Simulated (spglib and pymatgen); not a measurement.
# Rb2GeF6 in P-3m1

Space group P-3m1 (No. 164); a = b = 5.819 Å, c = 4.750 Å, α = β = 90.00°, γ = 120.00°

```
atom  site  symmetry       x       y       z
----  ----  --------  ------  ------  ------
Rb      2d       3m.  0.6667  0.3333  0.3015
Ge      1a      -3m.  0.0000  0.0000  0.0000
F       6i       .m.  0.1490  0.2980  0.2143
```

In the conventional cell, repeated periodically, the F atom at (0.1490, 0.2980, 0.2143) of the first cell is removed; no atom relaxes.

Give the symmetry of the changed crystal and its independent sites.

Monoclinic, point group m (order 2, from 12), Pearson symbol mS16. Sites in one of the equivalent settings:

Space group Cm (No. 8); a = 10.078 Å, b = 5.819 Å, c = 4.750 Å, α = 90.00°, β = 90.00°, γ = 90.00°

```json
[
 {"atom": "Rb", "site": "2a", "symmetry": "m", "x": "0.3333", "y": "0.0000", "z": "0.6985"},
 {"atom": "Rb", "site": "2a", "symmetry": "m", "x": "0.1667", "y": "0.5000", "z": "0.3015"},
 {"atom": "Ge", "site": "2a", "symmetry": "m", "x": "0.0000", "y": "0.0000", "z": "0.0000"},
 {"atom": "F", "site": "4b", "symmetry": "1", "x": "0.0745", "y": "0.2235", "z": "0.7857"},
 {"atom": "F", "site": "4b", "symmetry": "1", "x": "0.4255", "y": "0.2765", "z": "0.2143"},
 {"atom": "F", "site": "2a", "symmetry": "m", "x": "0.3510", "y": "0.5000", "z": "0.7857"}
]
```

Structure: Materials Project mp-7949, relaxed with DFT. (spglib and pymatgen; tolerance 0.01 Å.)
